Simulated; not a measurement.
Worked example: self-consistent single point of TiAl₃ (I4/mmm, 4 atoms in the cell) in the unnamed code

Method of the run: PBE, PAW files (plane waves; the unnamed code).

The input file:

Input for the unnamed code:
```yaml
crystal:
  lattice:
    - [-1.91454500, 1.91454500, 4.28837500]
    - [1.91454500, -1.91454500, 4.28837500]
    - [1.91454500, 1.91454500, -4.28837500]
  atoms:
    - { symbol: Ti, position_ang: [0.00000000, 0.00000000, 0.00000000] }
    - { symbol: Al, position_ang: [0.00000000, 0.00000000, 4.28837500] }
    - { symbol: Al, position_ang: [0.00000000, 1.91454500, 2.14418750] }
    - { symbol: Al, position_ang: [1.91454500, 0.00000000, 2.14418750] }
kpoints:
  mp_grid: { grid: [16, 16, 16] }
hamiltonian:
  xc: pbe
  pseudopotentials: { paw: { folder: ./paw }, kind: paw }
scf:
  occupations: { method: cold, width: 0.1 }
output:
  forces: true
  eigenvalues: true
  stress: true
```

The program printed (abridged):

```
WARN basis.ecutwfc = 420 eV, the default
WARN dft: RAYON_NUM_THREADS=1 ignored (pool sized by the plan → 1); use --threads N
Pseudopotentials: kind: paw
Pseudopotential: Ti, paw, valence charge 12
Pseudopotential: Al, paw, valence charge 3
Crystal: 4 atoms, lattice volume = 62.876 Å³
Basis set: ecut = 420 eV, 1219 PW (Γ), exchange–correlation on 72×72×72 points (8 copies of the dense FFT grid, shifted against one another)
Bands: 15, of which v1, the nominal top of the filled ones, is band 11 counted from 1 (10 counted from 0)
Symmetry: 16 space group operations
Space group: I4/mmm (ITA 139), of the structure as read, at distance tolerance 4.0e-5 Å
k-points: 349 of 4096
Initial density: superposition of atomic densities (chi_scale 0.1, normalization cell, long waves kept (reshape's long-wave potential 0.00 eV rms))
Initial wavefunctions: pseudopotential atomic-orbital guess
Eigensolver: davidson
Functional: x = pbe(κ = 0.804, μ = 0.2195149727645171), c = pbe(β = 0.06672455060314922)
SCF iter   1: F=—  HF=-4114.039075 eV  |F-HF|=—  |Δ(HF+E_count)|=         —  Δρ=2.91e-2  dr2=6.23e-1  ethr=3.10e-3  ⟨swp⟩=5.2  Hψ=26989  notcnv=0
all-band conjugate gradients solve this SCF's bands
preconditioner: auto → Kerker (q_TF=auto, 2.273 Å⁻¹)
SCF iter   2: F=—  HF=-4113.895103 eV  |F-HF|=—  |Δ(HF+E_count)|=   1.44e-1  S|Δr|=    0.00e0  Δρ=1.86e-2  dr2=2.79e-1  ethr=2.97e-3  ⟨swp⟩=2.0  Hψ=9418  notcnv=0  defer=46
SCF iter   3: F=—  HF=-4113.762223 eV  |F-HF|=—  |Δ(HF+E_count)|=   1.33e-1  S|Δr|=    0.00e0  Δρ=1.89e-3  dr2=2.30e-3  ethr=1.33e-3  ⟨swp⟩=2.8  Hψ=8736  notcnv=0  defer=75
SCF iter   4: F=—  HF=-4113.761162 eV  |F-HF|=—  |Δ(HF+E_count)|=   1.06e-3  S|Δr|=    0.00e0  Δρ=4.37e-4  dr2=9.12e-5  ethr=1.09e-5  ⟨swp⟩=2.7  Hψ=8449  notcnv=0  defer=76
SCF iter   5: F=—  HF=-4113.761134 eV  |F-HF|=—  |Δ(HF+E_count)|=   2.78e-5  S|Δr|=    0.00e0  Δρ=7.04e-5  dr2=4.85e-6  ethr=4.34e-7  ⟨swp⟩=2.0  Hψ=7432  notcnv=0  defer=78
SCF iter   6: F=—  HF=-4113.761133 eV  |F-HF|=—  |Δ(HF+E_count)|=   8.24e-7  S|Δr|=    0.00e0  Δρ=1.57e-5  dr2=1.69e-7  ethr=2.31e-8  ⟨swp⟩=2.1  Hψ=6223  notcnv=0  defer=78
SCF iter   7: F=-4113.761133 eV  HF=-4113.761133 eV  |F-HF|=2.07e-9  |Δ(HF+E_count)|=   2.13e-8  S|Δr|=    0.00e0  Δρ=2.63e-6  dr2=4.20e-9  ethr=4.76e-10  ⟨swp⟩=4.5  Hψ=17342  notcnv=0
SCF 1 converged in 7 iterations: F = -4113.761133 eV  dr2 = 4.20e-9
SCF converged after 7 iterations
Stability not checked (fill_not_monotonic)
Free energy (F): -4113.761133 eV
Harris-Foulkes:  -4113.761133 eV  (|F-HF|=2.07e-9)
Internal energy: -4113.761201 eV  (E = F + TS)
E sigma→0 (E₀):  -4113.761156 eV
Entropy (-TS):   0.000068 eV (0.017 meV/atom)
Fermi energy:    9.618570 eV
Step filling:    the computed levels leave a gap of 0.0126 eV = 0.1 smearing widths
--- Per-component energies (eV) ---
  E_band       = -151.919371
  E_kinetic    = 350.907730
  E_local      = -1248.155644  (includes V_loc(G=0)·N_el)
  E_nonlocal   = 92.169897
  E_hartree    = 536.313501
  E_xc         = -230.632362
  E_vxc        = -234.833595  (∫ρ·V_xc dr)
  E_paw        = -2451.066854  (= ΣΔE_a)
  E_vpaw       = -184.633469  (= ΣTr[D̂ρ^β])
  E_aug_tail   = -0.000085  (compensation charges beyond the density's cutoff)
  E_ewald      = -1163.297383
  E_smearing   = 0.000068  (= −TS)
  E_closure    = -0.000000  (closes the sum)
  Σ components = -4113.761133   (vs F -4113.761133, Δ=0.00e0)
--- Forces (eV/Å), atoms counted from 1 ---
  atom   1  Ti     0.00000000     0.00000000     0.00000000
   [... zero for the other atoms too ...]
  max |Σ_I F_I| component: 8.67e-18 eV/Å
--- Stress (GPa, compression-positive) ---
        1.400239       0.000000       0.000000
        0.000000       1.400239       0.000000
        0.000000       0.000000       1.567157
  P = ⅓ Tr σ = 1.4559 GPa (14.559 kbar)
  The stress holds the Pulay correction. Without it, at fixed plane waves, as pw.x and ABINIT print it: P = 1.4144 GPa
--- Band table (eV; the first three rows and the last of 349) ---
  k-point 0: bands = ["-46.8214", "-23.1442", "-23.1442", "-23.0681", "-0.4785", "6.7528", "6.9926", "8.2135", "8.3882", "8.3882", "10.4454", "11.3496", "11.3496", "11.8411", "12.0537"]
  k-point 1: bands = ["-46.8213", "-23.1453", "-23.1451", "-23.0679", "-0.3971", "6.8217", "6.9440", "8.1228", "8.1319", "8.3842", "10.0642", "11.4404", "11.4746", "11.6982", "12.2912"]
  k-point 2: bands = ["-46.8210", "-23.1482", "-23.1476", "-23.0675", "-0.1545", "6.8081", "7.0165", "7.5605", "7.9001", "8.3740", "9.3025", "11.5283", "11.6309", "11.6349", "12.6336"]
  k-point 348: bands = ["-46.8214", "-23.1445", "-23.1445", "-23.0710", "1.1369", "2.0342", "7.6152", "8.6897", "8.6897", "9.3788", "10.3214", "10.3214", "10.5645", "12.6781", "14.3476"]
```

The run converged in 7 iterations.

The starting cell comes from a database of computed structures (which also holds hypothetical and non-ambient phases and stackings), without a prior relaxation at this level. Its lattice was rescaled by a random factor within 2.5 % of one. Spin polarisation is off. The unnamed code's pressure includes its estimate of the finite-basis (Pulay) stress.

Cost on one core of a shared machine: roughly 40 s.
